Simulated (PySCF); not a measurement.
Gas-phase reaction: 2 PO + H2O2 = 2 HPO2

Method: PySCF energies plus ideal-gas RRHO corrections (1 bar). S°(298 K) at PBE0/def2-TZVP differs from the NASA 1993 table for H2O2 (-8 J/mol/K); whether the harmonic model or the table's entry is off was not settled. † marks an energy on the PBE0/def2-TZVP geometry and frequencies; other levels use their own. MP2 and CCSD(T) freeze the core. 6-31G* has spherical d functions here. Open shells (unrestricted): PO (multiplicity 2, electronic degeneracy 4); the rest are closed-shell singlets. Spin-orbit splitting is ignored; it lowers the true energy and changes the entropy of PO. B3LYP is the form with VWN-RPA correlation. No R ln 2 is added for the mirror-image form of H2O2. HPO2: computed as isolated molecules; such fragments, hydroxides, amides, oligomers or adducts are transient or little studied in the gas. MP2 isn't extrapolated to the basis-set limit; its ΔH°(298 K) is -673.1 kJ in def2-SVP and -749.2 kJ in def2-TZVPP. CCSD(T) isn't extrapolated to the basis-set limit; its ΔH°(298 K) is -638.3 kJ in def2-SVP and -711.4 kJ in def2-TZVPP. The harmonic model lacks anharmonicity and excited electronic states, which grow with temperature; levels with a mode under 35 cm⁻¹ are left out. Internal rotation in H2O2, HPO2 is treated as a harmonic vibration of one conformer, which makes the entropy rough.

```json
[
 {"level": "B3LYP/6-31G*", "ΔE electronic, kJ": "-660", "ΔH°(298 K), kJ": "-657", "ΔS°(298 K), J/K": "-151", "ΔG°(1000 K), kJ": "-507"},
 {"level": "BLYP/def2-TZVP†", "ΔE electronic, kJ": "-679", "ΔH°(298 K), kJ": "-677", "ΔS°(298 K), J/K": "-151", "ΔG°(1000 K), kJ": "-528"},
 {"level": "CCSD(T)/def2-SVP†", "ΔE electronic, kJ": "-641", "ΔH°(298 K), kJ": "-638", "ΔS°(298 K), J/K": "-151", "ΔG°(1000 K), kJ": "-489"},
 {"level": "CCSD(T)/def2-TZVPP†", "ΔE electronic, kJ": "-714", "ΔH°(298 K), kJ": "-711", "ΔS°(298 K), J/K": "-151", "ΔG°(1000 K), kJ": "-562"},
 {"level": "HF/6-31G*", "ΔE electronic, kJ": "-629", "ΔH°(298 K), kJ": "-627", "ΔS°(298 K), J/K": "-153", "ΔG°(1000 K), kJ": "-475"},
 {"level": "MP2/def2-SVP†", "ΔE electronic, kJ": "-676", "ΔH°(298 K), kJ": "-673", "ΔS°(298 K), J/K": "-151", "ΔG°(1000 K), kJ": "-524"},
 {"level": "PBE/def2-TZVP†", "ΔE electronic, kJ": "-705", "ΔH°(298 K), kJ": "-702", "ΔS°(298 K), J/K": "-151", "ΔG°(1000 K), kJ": "-553"},
 {"level": "PBE0/def2-TZVP", "ΔE electronic, kJ": "-720", "ΔH°(298 K), kJ": "-717", "ΔS°(298 K), J/K": "-151", "ΔG°(1000 K), kJ": "-568"},
 {"level": "r2SCAN/def2-TZVP†", "ΔE electronic, kJ": "-727", "ΔH°(298 K), kJ": "-724", "ΔS°(298 K), J/K": "-151", "ΔG°(1000 K), kJ": "-575"},
 {"level": "ωB97M-V/def2-TZVP†", "ΔE electronic, kJ": "-745", "ΔH°(298 K), kJ": "-743", "ΔS°(298 K), J/K": "-151", "ΔG°(1000 K), kJ": "-594"}
]
```
ΔH° is lowest at ωB97M-V/def2-TZVP† and highest at HF/6-31G*. No reference value is set beside these.
